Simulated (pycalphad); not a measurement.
An equivalent pycalphad script:

```python
from pycalphad import Database, equilibrium, calculate, variables as v
import numpy as np
db = Database('COST507.tdb')
comps = ['AL', 'SN', 'ZN', 'VA']
phases = ['BCT_A5', 'FCC_A1', 'HCP_ZN', 'LIQUID']
eq = equilibrium(db, comps, phases, {v.X('SN'): 0.002, v.X('ZN'): 0.0116, v.T: np.arange(1100, 349, -25), v.P: 101325, v.N: 1}, output=['HM', 'SM'])
```

All values are pycalphad results on the COST 507 light-alloy database (1999) (1 atm), not direct measurements. These are 1990s assessments: newer ones move some temperatures and phases. Amounts are mole fractions of atoms.

Results at three of the temperatures:

```
T = 1050.00 K, P = 101325 Pa, N = 1 mol of atoms
G = -47221 J/mol, H = 32658 J/mol, S = 76.07 J/(mol K)  (SER reference)
chemical potentials (J/mol): Al -46513, Sn -117153, Zn -95358
phase             fraction      x(Al)      x(Sn)      x(Zn)
LIQUID              1.0000     0.9864     0.0020     0.0116
```

```
T = 925.00 K, P = 101325 Pa, N = 1 mol of atoms
G = -37965 J/mol, H = 23779 J/mol, S = 66.75 J/(mol K)  (SER reference)
chemical potentials (J/mol): Al -37392, Sn -93129, Zn -77213
phase             fraction      x(Al)      x(Sn)      x(Zn)
LIQUID              0.5402     0.9805     0.0036     0.0159
FCC_A1              0.4598     0.9934   0.000126     0.0065
```

```
T = 625.00 K, P = 101325 Pa, N = 1 mol of atoms
G = -21489 J/mol, H = 8847 J/mol, S = 48.54 J/(mol K)  (SER reference)
chemical potentials (J/mol): Al -21229, Sn -38065, Zn -40784
phase             fraction      x(Al)      x(Sn)      x(Zn)
FCC_A1              0.9981     0.9882   0.000284     0.0116
LIQUID              0.0019     0.0736     0.8907     0.0357
```

Changes of the phase set, refined by bisection:

```json
[
 {"T (°C)": "654.5", "phases above": "liquid", "phases below": "fcc + liquid"},
 {"T (°C)": "221.1", "phases above": "fcc + liquid", "phases below": "bct (Sn) + fcc"}
]
```

FCC_A1 is fcc.
